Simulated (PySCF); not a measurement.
Gas-phase reaction: AlCl + 2 CH3Cl ⇌ Al(CH3)2Cl + Cl2

Method: PySCF energies plus ideal-gas RRHO corrections (1 bar). † marks an energy on the PBE0/def2-TZVP geometry and frequencies. MP2 and CCSD(T) freeze the core. All species are closed-shell singlets. Methyl groups turn as free rotors in Al(CH3)2Cl. Al(CH3)2Cl: computed as isolated molecules; such fragments, hydroxides, amides, oligomers or adducts are transient or little studied in the gas. MP2 isn't extrapolated to the basis-set limit; its ΔH°(298 K) is -23.7 kJ in def2-SVP and -35.2 kJ in def2-TZVPP. CCSD(T) isn't extrapolated to the basis-set limit; its ΔH°(298 K) is -10.8 kJ in def2-SVP and -26.6 kJ in def2-TZVPP. The harmonic model lacks anharmonicity and excited electronic states, which grow with temperature; levels with a mode under 35 cm⁻¹ are left out.

ΔH° and ΔS° at 298 K: BLYP/def2-TZVP† -17 kJ, -128 J/K; CCSD(T)/def2-TZVPP† -27 kJ, -128 J/K; HF/def2-TZVP† 7 kJ, -128 J/K; MP2/def2-TZVPP† -35 kJ, -128 J/K.

Q: With the heat capacities included, give log10 K (1 bar) at 600, 800, 1200, 1400, 1800 K from BLYP/def2-TZVP†, CCSD(T)/def2-TZVPP†, HF/def2-TZVP†, MP2/def2-TZVPP†.

A: 
| T (K) | BLYP/def2-TZVP† | CCSD(T)/def2-TZVPP† | HF/def2-TZVP† | MP2/def2-TZVPP† |
|---|---|---|---|---|
| 600 | -5.0 | -4.2 | -7.1 | -3.4 |
| 800 | -5.2 | -4.6 | -6.8 | -4.1 |
| 1200 | -5.4 | -5.0 | -6.4 | -4.6 |
| 1400 | -5.4 | -5.1 | -6.3 | -4.7 |
| 1800 | -5.4 | -5.1 | -6.1 | -4.9 |
